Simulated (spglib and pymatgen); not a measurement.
## Hf5CuSb3 in P6₃/mcm

Space group P6₃/mcm (No. 193); a = 8.5212 Å, b = 8.5212 Å, c = 5.7171 Å, α = 90.00°, β = 90.00°, γ = 120.00°

| atom | site | symmetry | x | y | z |
|---|---|---|---|---|---|
| Hf | 4d | 3.2 | 0.3333 | 0.6667 | 0.0000 |
| Hf | 6g | m2m | 0.2622 | 0.2622 | 0.2500 |
| Cu | 2b | -3.m | 0.0000 | 0.0000 | 0.0000 |
| Sb | 6g | m2m | 0.6132 | 0.6132 | 0.2500 |

**Question.** Generate every atomic position in the conventional cell.

**Answer.** 18 atoms, in fractional coordinates:

```tsv
atom	x	y	z
Hf	0.3333	0.6667	0.0000
Hf	0.3333	0.6667	0.5000
Hf	0.6667	0.3333	0.0000
Hf	0.6667	0.3333	0.5000
Hf	0.0000	0.2622	0.7500
Hf	0.0000	0.7378	0.2500
Hf	0.2622	0.0000	0.7500
Hf	0.2622	0.2622	0.2500
Hf	0.7378	0.0000	0.2500
Hf	0.7378	0.7378	0.7500
Cu	0.0000	0.0000	0.0000
Cu	0.0000	0.0000	0.5000
Sb	0.0000	0.3868	0.2500
Sb	0.0000	0.6132	0.7500
Sb	0.3868	0.0000	0.2500
Sb	0.3868	0.3868	0.7500
Sb	0.6132	0.0000	0.7500
Sb	0.6132	0.6132	0.2500
```

Coordinates from mp-1105851 of the Materials Project (computed, not measured). (spglib and pymatgen; tolerance 0.01 Å.)
